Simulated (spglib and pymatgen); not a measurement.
# Cr(BMo)$_{2}$: one structure

```yaml
crystal:
  lattice:
    - [5.80780, 0.00000, 0.00000]
    - [0.00000, 5.80780, 0.00000]
    - [0.00000, 0.00000, 3.11438]
  atoms:
    - { symbol: Cr, position: [0.50000, 0.50000, 0.00000] }
    - { symbol: Cr, position: [0.00000, 0.00000, 0.00000] }
    - { symbol: B, position: [0.61417, 0.11417, 0.00000] }
    - { symbol: B, position: [0.38583, 0.88583, 0.00000] }
    - { symbol: B, position: [0.88583, 0.61417, 0.00000] }
    - { symbol: B, position: [0.11417, 0.38583, 0.00000] }
    - { symbol: Mo, position: [0.17697, 0.67697, 0.50000] }
    - { symbol: Mo, position: [0.82303, 0.32303, 0.50000] }
    - { symbol: Mo, position: [0.32303, 0.17697, 0.50000] }
    - { symbol: Mo, position: [0.67697, 0.82303, 0.50000] }
```

Q: Convert this structure to an XYZ file.

A: 
```xyz
10
Lattice="5.8078 0.0000 0.0000 0.0000 5.8078 0.0000 0.0000 0.0000 3.1144" Properties=species:S:1:pos:R:3 pbc="T T T"
Cr     2.9039     2.9039     0.0000
Cr     0.0000     0.0000     0.0000
B      3.5670     0.6631     0.0000
B      2.2408     5.1447     0.0000
B      5.1447     3.5670     0.0000
B      0.6631     2.2408     0.0000
Mo     1.0278     3.9317     1.5572
Mo     4.7800     1.8761     1.5572
Mo     1.8761     1.0278     1.5572
Mo     3.9317     4.7800     1.5572
```

The structure is the DFT-relaxed one (GGA, GGA+U or r2SCAN) of Materials Project entry mp-1206931. By spglib and pymatgen, symprec 0.01 Å.
